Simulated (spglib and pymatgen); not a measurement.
Space group Fm-3m (No. 225); a = b = c = 7.8102 Å, α = β = γ = 90.00°

```tsv
atom	site	symmetry	x	y	z
Cs	4a	m-3m	0.0000	0.0000	0.0000
I	4b	m-3m	0.5000	0.5000	0.5000
```

In a 2×2×2 supercell of the conventional cell, repeated periodically, the I atom at (0.5000, 0.5000, 0.5000) of the first cell is removed; no atom relaxes.

Problem. What space group results, and how do the sites split?

Solution. Cubic, point group m-3m (order 48, from 48), Pearson symbol cP63. Geometry alone; nothing is said of energy. Sites in one of the equivalent settings:

Space group Pm-3m (No. 221); a = b = c = 15.6203 Å, α = β = γ = 90.00°

```
atom  site  symmetry       x       y       z
----  ----  --------  ------  ------  ------
Cs      8g       .3m  0.2500  0.2500  0.2500
I      12i      m.m2  0.0000  0.2500  0.2500
I      12j      m.m2  0.2500  0.2500  0.5000
Cs      6e      4m.m  0.0000  0.0000  0.2500
Cs     12h     mm2..  0.0000  0.2500  0.5000
Cs      6f      4m.m  0.2500  0.5000  0.5000
I       3d    4/mm.m  0.0000  0.0000  0.5000
I       3c    4/mm.m  0.0000  0.5000  0.5000
I       1b      m-3m  0.5000  0.5000  0.5000
```

Structure: Materials Project mp-614603, relaxed with DFT. (spglib and pymatgen; tolerance 0.01 Å.)
